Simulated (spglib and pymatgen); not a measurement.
Input:

```yaml
crystal:
  lattice:
    - [3.60946, 0.00000, 0.00000]
    - [0.00000, 3.60946, 0.00000]
    - [0.00000, 0.00000, 6.21631]
  atoms:
    - { symbol: Ni, position: [0.50000, 0.50000, 0.00000] }
    - { symbol: Ni, position: [0.00000, 0.00000, 0.00000] }
    - { symbol: Ge, position: [0.50000, 0.00000, 0.24401] }
    - { symbol: Ge, position: [0.00000, 0.50000, 0.75599] }
    - { symbol: Pd, position: [0.50000, 0.00000, 0.63975] }
    - { symbol: Pd, position: [0.00000, 0.50000, 0.36025] }
```

Question: What is the symmetry of this crystal? Give space group, standard cell and sites.

Answer: Tetragonal, point group 4/mmm, Pearson symbol tP6; the primitive cell holds 6 atoms. Sites, in one of the equivalent choices of origin:

Space group P4/nmm, origin choice 1 (No. 129); a = b = 3.6095 Å, c = 6.2163 Å, α = β = γ = 90.00°

```tsv
atom	site	symmetry	x	y	z
Ni	2a	-4m2	0.0000	0.0000	0.0000
Ge	2c	4mm	0.5000	0.0000	0.2440
Pd	2c	4mm	0.0000	0.5000	0.3603
```

The structure is the DFT-relaxed one (GGA, GGA+U or r2SCAN) of Materials Project entry mp-3274. (spglib and pymatgen; tolerance 0.01 Å.)
